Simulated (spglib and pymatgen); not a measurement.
# SiHg$_{3}$(SF$_{3}$)$_{2}$: one structure

Space group P-3m1 (No. 164); a = b = 7.4049 Å, c = 4.9098 Å, α = β = 90.00°, γ = 120.00°

```json
[
 {"atom": "Si", "site": "1b", "symmetry": "-3m.", "x": "0.0000", "y": "0.0000", "z": "0.5000"},
 {"atom": "Hg", "site": "3e", "symmetry": ".2/m.", "x": "0.0000", "y": "0.5000", "z": "0.0000"},
 {"atom": "S", "site": "2d", "symmetry": "3m.", "x": "0.3333", "y": "0.6667", "z": "0.2140"},
 {"atom": "F", "site": "6i", "symmetry": ".m.", "x": "0.1102", "y": "0.2205", "z": "0.2988"}
]
```

Problem. List the spots of the zero-order Laue zone for the beam along [211].

Solution. one of each Friedel pair, out to 0.81 1/Å (kinematic intensities, thin crystal, no double diffraction; above 0.5 % of the strongest):

```tsv
hkl	g (1/Å)	d (Å)	I (%)
1 -1 -1	0.257	3.898	72
0 1 -1	0.257	3.898	72
1 -2 0	0.270	3.702	1.1
1 0 -2	0.436	2.293	2.3
2 -3 -1	0.460	2.173	35
1 -3 1	0.460	2.173	35
2 -2 -2	0.513	1.949	100
0 2 -2	0.513	1.949	100
2 -4 0	0.540	1.851	74
2 -1 -3	0.668	1.497	9.0
1 1 -3	0.668	1.497	9.0
3 -5 -1	0.710	1.409	14
2 -5 1	0.710	1.409	14
3 -3 -3	0.770	1.299	5.3
0 3 -3	0.770	1.299	5.3
3 -6 0	0.810	1.234	2.3
```

Coordinates from mp-555194 of the Materials Project (computed, not measured). (spglib and pymatgen; tolerance 0.01 Å.)
